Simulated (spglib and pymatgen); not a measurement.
Cs₂ScAgBr₆: one structure

The cell below is in an arbitrary setting: basis, origin, orientation and order of atoms are not standard.

```
Cs2ScAgBr6
1.0
    5.17228    -2.55614     5.38808
    8.35863     4.45179    -5.91189
   -7.16294     2.43872     2.25006
Ag Br Cs Sc
1 6 2 1
Direct
  0.03861   0.62687   0.79974
  0.03861   0.36682   0.27964
  0.03861   0.88692   0.31984
  0.55871   0.88692   0.31984
  0.03861   0.88692   0.79974
  0.03861   0.36682   0.79974
  0.51851   0.36682   0.27964
  0.53861   0.87687   0.79974
  0.53861   0.37687   0.79974
  0.03861   0.12687   0.79974
```

**Question.** Determine the space group and list the independent atoms.

**Answer.** Cubic, point group m-3m, Pearson symbol cF40; the primitive cell holds 10 atoms. Sites, in one of the equivalent choices of origin:

Space group Fm-3m (No. 225); a = 11.1640 Å, b = 11.1640 Å, c = 11.1640 Å, α = 90.00°, β = 90.00°, γ = 90.00°

```
atom  site  symmetry       x       y       z
----  ----  --------  ------  ------  ------
Cs      8c      -43m  0.2500  0.2500  0.2500
Sc      4a      m-3m  0.0000  0.0000  0.0000
Ag      4b      m-3m  0.5000  0.5000  0.5000
Br     24e      4m.m  0.0000  0.0000  0.2399
```

Coordinates from mp-1113451 of the Materials Project (computed, not measured). (spglib and pymatgen; tolerance 0.01 Å.)
